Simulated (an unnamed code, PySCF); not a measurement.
Gas-phase reaction in SMILES: C=CCB(OC)OC [dimethoxy(prop-2-enyl)borane] + 8 [H][H] (H2) → B (BH3) + 5 C (CH4) + 2 O (H2O)
Geometries: B3LYP-D3(BJ)/def2-TZVP minima from the unnamed code, one conformer each, not searched for the lowest.

Quantity: energy of full hydrogenation (enthalpy at 298 K, with B3LYP-D3(BJ) rigid-rotor harmonic-oscillator terms from PySCF), in kJ/mol. Cores are frozen in the correlated levels unless marked. No spin-orbit coupling. Non-relativistic. CBS marks a two-point X^-3 extrapolation of the correlation energy; Hartree-Fock from the larger set. [CCSD(T)-MP2]/basis is that difference in the basis named.

Level to compare with: RI-MP2/CBS(aug-cc-pVTZ,aug-cc-pVQZ)+[CCSD(T)-MP2]/aug-cc-pVTZ (unnamed code), -205.4 kJ/mol. It is a level with limits of its own, and the differences hold the functionals' basis error too.

Q: Rank these functionals by how close they come to RI-MP2/CBS(aug-cc-pVTZ,aug-cc-pVQZ)+[CCSD(T)-MP2]/aug-cc-pVTZ, closest first: CAM-B3LYP/def2-TZVPD (unnamed code); PBE0/def2-TZVPD (unnamed code); wB97X/def2-TZVPD (unnamed code).

A: CAM-B3LYP/def2-TZVPD (range-separated hybrid, -228.8 kJ/mol, difference -23.4), PBE0/def2-TZVPD (global hybrid, -239.3 kJ/mol, difference -33.9), wB97X/def2-TZVPD (range-separated hybrid, -245.3 kJ/mol, difference -39.9)
